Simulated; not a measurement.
DFT, PBE, plane waves, the program's default PAW files: Au(111) slab of 8 layers, 1x1, C adatom, atoms displaced (Au8C), unrelaxed, 9 atoms. Basis and mesh were picked for this test and aren't claimed converged.

```json
{
 "cell": "2.88, 2.88, 38.08 Å; 90, 90, 60°",
 "distance_to_the_nearest_atom": "2.07 to 2.87 Å",
 "task": "single point",
 "k mesh": "10×10×1",
 "hamiltonian.xc": "pbe",
 "kind_of_files": "paw",
 "scf.occupations.method": "gaussian",
 "scf.occupations.width": "0.1 eV",
 "scf.initial_density.chi_scale": "0.1",
 "output.forces": "true",
 "binding of workers (--pin)": "off",
 "k-point pools (--kpoint-pools)": "1",
 "memory maximum (--max-ram)": "8GiB",
 "accuracy": "medium (default)",
 "basis.precision": "auto (default)",
 "basis.xc_grid": "2 (default)",
 "scf.eigensolver.kind": "auto (default)",
 "scf.convergence.dr2_threshold": "1e-07 (default)",
 "scf.lower_state_search": "light (default)",
 "k-points after symmetry": "52",
 "bands_at_the_start": "87",
 "electrons": "156",
 "plane waves at Γ": "5371",
 "cutoff (eV)": "420",
 "FFT grid": "20×20×256",
 "symmetry_operations": "1"
}
```

Settings of this run: scf.mixing.algorithm = auto, scf.mixing.preconditioner = local_kerker; 4 threads.

```
iteration  dr2 (eV)     Hψ
---------  --------  -----
1            4.74e1  17334
2            1.35e3   8623
3            1.21e1   8058
4            7.90e1   5666
5            1.28e1   7965
6            7.46e0   7183
7            1.12e1   4752
8            9.76e0   5220
9            2.31e0   5747
10           3.57e0   5020
11          3.20e-1   4611
12           2.61e0   6916
13          1.86e-1   5060
14          2.48e-1   5721
15          1.62e-1   4610
16          2.12e-2   4417
17          3.31e-3   4901
18          1.74e-3   4549
19          1.05e-4   4432
20          2.87e-4   5556
21          4.44e-5   4370
22          2.24e-5   4466
23          2.14e-5   4383
24          4.89e-6   4442
25          8.10e-7   4662
26          2.51e-7   4437
27          9.55e-8  18326
```

It converged after 27 SCF iterations (all cycles of the run, searches included).

Question: Which change of one setting makes this cycle converge in far fewer steps?

Answer: This is not unique; one that fits is scf.mixing.preconditioner = auto (default) (11 SCF iterations (all cycles of the run, searches included)) or scf.mixing.preconditioner = ldos (11 SCF iterations (all cycles of the run, searches included)), all else kept. The other changes of this size gave: scf.mixing.preconditioner = none (30); scf.mixing.preconditioner = kerker_dos (39); scf.mixing.preconditioner = kerker (50). The first change moves the result by: energy under 0.001 meV/atom, forces (largest component) 0.13 meV/Å. Counts are of single runs.

Keys are those of the program.
